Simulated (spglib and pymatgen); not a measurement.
## SmV2BiO8 in I-4m2

Space group I-4m2 (No. 119); a = b = 7.385 Å, c = 6.476 Å, α = β = γ = 90.00°

```tsv
atom	site	symmetry	x	y	z
Sm	2d	-4m2	0.5000	0.0000	0.2500
V	2c	-4m2	0.0000	0.5000	0.2500
V	2b	-4m2	0.0000	0.0000	0.5000
Bi	2a	-4m2	0.0000	0.0000	0.0000
O	8i	.m.	0.0000	0.3199	0.0760
O	8i	.m.	0.1828	0.0000	0.3289
```

**Question.** Expand the sites to the full conventional cell.

**Answer.** 24 atoms, in fractional coordinates:

```
atom       x       y       z
----  ------  ------  ------
Sm    0.0000  0.5000  0.7500
Sm    0.5000  0.0000  0.2500
V     0.0000  0.5000  0.2500
V     0.5000  0.0000  0.7500
V     0.0000  0.0000  0.5000
V     0.5000  0.5000  0.0000
Bi    0.0000  0.0000  0.0000
Bi    0.5000  0.5000  0.5000
O     0.0000  0.3199  0.0760
O     0.0000  0.6801  0.0760
O     0.1801  0.5000  0.4240
O     0.3199  0.0000  0.9240
O     0.5000  0.1801  0.5760
O     0.5000  0.8199  0.5760
O     0.6801  0.0000  0.9240
O     0.8199  0.5000  0.4240
O     0.0000  0.1828  0.6711
O     0.0000  0.8172  0.6711
O     0.1828  0.0000  0.3289
O     0.3172  0.5000  0.8289
O     0.5000  0.3172  0.1711
O     0.5000  0.6828  0.1711
O     0.6828  0.5000  0.8289
O     0.8172  0.0000  0.3289
```

The structure is the DFT-relaxed one (GGA, GGA+U or r2SCAN) of Materials Project entry mp-1218963. (spglib and pymatgen; tolerance 0.01 Å.)
